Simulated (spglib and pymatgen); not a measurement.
Simulated powder pattern, Cu Kα1, λ = 1.54056 Å (kinematic, ideal powder, no thermal factors, no anomalous dispersion; the 14 strongest lines at most, above 1 %, up to 2θ = 90°):

| 2θ (°) | I/Imax (%) |
|---|---|
| 14.64 | 62 |
| 17.85 | 65 |
| 17.95 | 47 |
| 20.72 | 45 |
| 23.12 | 29 |
| 29.52 | 100 |
| 32.87 | 35 |
| 32.99 | 56 |
| 33.33 | 26 |
| 36.13 | 58 |
| 36.37 | 57 |
| 36.55 | 35 |
| 54.61 | 24 |
| 57.09 | 43 |

Question: Pick the candidate that matches the pattern.
A. Zn2AsO5, Pnnm (No. 58), a = 8.4800 Å, b = 8.6234 Å, c = 6.0710 Å, α = β = γ = 90.00°
B. ZnSe2O5, Pbcn (No. 60), a = 6.8000 Å, b = 10.4303 Å, c = 6.0559 Å, α = β = γ = 90.00°
C. Zn2As2O7, C2/m (No. 12), a = 6.7595 Å, b = 8.6296 Å, c = 4.8634 Å, α = γ = 90.00°, β = 104.45°
D. LaAsO4, I4₁/amd, origin choice 1 (No. 141), a = b = 7.3960 Å, c = 6.5769 Å, α = β = γ = 90.00°

Answer: A, Zn2AsO5, Pnnm (No. 58), a = 8.4800 Å, b = 8.6234 Å, c = 6.0710 Å, α = β = γ = 90.00°

Other candidates: Zn2As2O7, DFT-relaxed, Materials Project mp-754262; ZnSe2O5, DFT-relaxed, Materials Project mp-18373; LaAsO4, DFT-relaxed, Materials Project mp-772261.

Coordinates from mp-731664 of the Materials Project (computed, not measured). (spglib and pymatgen; tolerance 0.01 Å.)
